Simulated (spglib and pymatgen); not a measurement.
```
CELL_PARAMETERS angstrom
      9.26639     0.00000     0.00000
     -4.63319     8.02493     0.00000
      0.00000     0.00000     3.76305
ATOMIC_POSITIONS crystal
  Lu 0.66667 0.33333 0.00000
  Lu 0.00000 0.00000 0.50000
  Ni 0.48587 0.94743 0.00000
  Ni 0.46157 0.51413 0.00000
  Ni 0.05257 0.53843 0.00000
  Ni 0.71137 0.09413 0.50000
  Ni 0.38277 0.28863 0.50000
  Ni 0.90587 0.61723 0.50000
  Ni 0.77277 0.72543 0.00000
  Ni 0.95267 0.22723 0.00000
  Ni 0.27457 0.04733 0.00000
  Ni 0.54437 0.76223 0.50000
  Ni 0.21787 0.45563 0.50000
  Ni 0.23777 0.78213 0.50000
  As 0.33333 0.66667 0.00000
  As 0.44517 0.07593 0.50000
  As 0.63077 0.55483 0.50000
  As 0.92407 0.36923 0.50000
  As 0.73917 0.95373 0.00000
  As 0.21457 0.26083 0.00000
  As 0.04627 0.78543 0.00000
```

Question: Compute the reciprocal basis b1, b2, b3 (a_i·b_j = 2π δ_ij).

Answer: rows in 1/Å:
```
0.6781  0.3915  0.0000
0.0000  0.7830  0.0000
0.0000  0.0000  1.6697
```

Zone volume 0.8864 Å⁻³.

Question: Reduce the Γ-centred 6×6×12 Monkhorst–Pack mesh by symmetry and time reversal: how many points are left?

Answer: 56 of 432.

Question: Which high-symmetry points and path would a band plot use?

Answer: Several could match; the one computed here: the path of Hinuma et al. (seekpath, lattice type hP2): Γ–M, M–K, K–Γ, Γ–A, A–L, L–H, H–A, L–M, H–K.

```csv
point,k1,k2,k3
Γ,0.0000,0.0000,0.0000
M,0.5000,0.0000,0.0000
K,0.3333,0.3333,0.0000
A,0.0000,0.0000,0.5000
L,0.5000,0.0000,0.5000
H,0.3333,0.3333,0.5000
```

The structure is the DFT-relaxed one (GGA, GGA+U or r2SCAN) of Materials Project entry mp-973921. Analysis: spglib and pymatgen, 0.01 Å.
